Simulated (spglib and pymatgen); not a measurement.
Simulated powder pattern, Fe Kα, λ = 1.93735 Å (kinematic, ideal powder, no thermal factors, no anomalous dispersion; the 14 strongest lines at most, above 1 %, up to 2θ = 90°):

```csv
2θ (°),I/Imax (%)
32.02,8.9
42.47,10
42.48,26
42.87,100
46.85,7.3
48.14,13
55.32,8.6
56.45,21
57.30,23
57.38,23
72.86,7.7
73.95,11
84.67,14
85.46,16
```

Problem. Pick the candidate that matches the pattern.
A) TmAlNi4, Cmmm (No. 65), a = 4.9280 Å, b = 8.2852 Å, c = 3.9738 Å, α = β = γ = 90.00°
B) TmNiGe3, Cmmm (No. 65), a = 4.0352 Å, b = 21.3961 Å, c = 4.0405 Å, α = β = γ = 90.00°
C) TmNiC2, Amm2 (No. 38), a = 3.4937 Å, b = 4.4669 Å, c = 5.9349 Å, α = β = γ = 90.00°
D) Tm2AlNi2, Immm (No. 71), a = 4.1257 Å, b = 5.3078 Å, c = 8.1166 Å, α = β = γ = 90.00°

Solution. B, TmNiGe3, Cmmm (No. 65), a = 4.0352 Å, b = 21.3961 Å, c = 4.0405 Å, α = β = γ = 90.00°

Other candidates: TmNiC2, DFT-relaxed, Materials Project mp-4037; Tm2AlNi2, DFT-relaxed, Materials Project mp-1069611; TmAlNi4, DFT-relaxed, Materials Project mp-1216573.

Structure: Materials Project mp-1079044, relaxed with DFT. (spglib and pymatgen; tolerance 0.01 Å.)
